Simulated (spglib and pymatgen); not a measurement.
**Ca3(CoO3)2 structure problem**

Space group R-3c, hexagonal axes (No. 167); a = b = 9.043 Å, c = 10.409 Å, α = β = 90.00°, γ = 120.00°

```json
[
 {"atom": "Ca", "site": "18e", "symmetry": ".2", "x": "0.3688", "y": "0.3688", "z": "0.2500"},
 {"atom": "Co", "site": "6b", "symmetry": "-3.", "x": "0.0000", "y": "0.0000", "z": "0.0000"},
 {"atom": "Co", "site": "6a", "symmetry": "32", "x": "0.0000", "y": "0.0000", "z": "0.2500"},
 {"atom": "O", "site": "36f", "symmetry": "1", "x": "0.1742", "y": "0.1528", "z": "0.1148"}
]
```

Task: List the strongest reflections for Fe Kα radiation (λ = 1.93735 Å).

Result: Simulated powder pattern, Fe Kα, λ = 1.93735 Å (kinematic, ideal powder, no thermal factors, no anomalous dispersion; the 30 strongest lines at most, above 1 %, up to 2θ = 90°):

```csv
2θ (°),d (Å),I/Imax (%),hkl
24.74,4.521,76,(1 1 -2 0)
25.83,4.335,5.1,(0 1 -1 2)
36.07,3.129,2.1,(2 0 -2 2)
41.21,2.753,40,(1 1 -2 3)
43.57,2.610,100,(3 0 -3 0)
44.23,2.573,1.5,(1 2 -3 2)
46.19,2.469,4.4,(1 0 -1 4)
50.74,2.261,1.5,(2 2 -4 0)
53.10,2.167,34,(0 2 -2 4)
54.21,2.126,22,(1 3 -4 1)
57.80,2.004,6.0,(3 1 -4 2)
59.43,1.954,50,(2 1 -3 4)
61.52,1.894,41,(2 2 -4 3)
66.34,1.770,2.8,(3 2 -5 1)
67.89,1.735,5.5,(0006)
69.06,1.709,9.8,(4 1 -5 0)
69.34,1.703,4.3,(1 2 -3 5)
69.56,1.698,4.6,(2 3 -5 2)
71.03,1.667,15,(1 3 -4 4)
73.46,1.620,3.0,(1 1 -2 6)
76.51,1.564,4.5,(4 0 -4 4)
78.38,1.533,4.8,(1 4 -5 3)+(4 1 -5 3)
79.99,1.507,14,(3 3 -6 0)
80.26,1.503,1.0,(3 1 -4 5)
80.46,1.500,2.1,(5 0 -5 2)
81.87,1.478,32,(3 2 -5 4)
82.77,1.465,2.2,(2 4 -6 1)
84.20,1.445,6.9,(3 0 -3 6)+(0 3 -3 6)
88.05,1.394,2.8,(5 1 -6 1)
89.47,1.376,2.4,(2 2 -4 6)
```

Coordinates from mp-18792 of the Materials Project (computed, not measured). (spglib and pymatgen; tolerance 0.01 Å.)
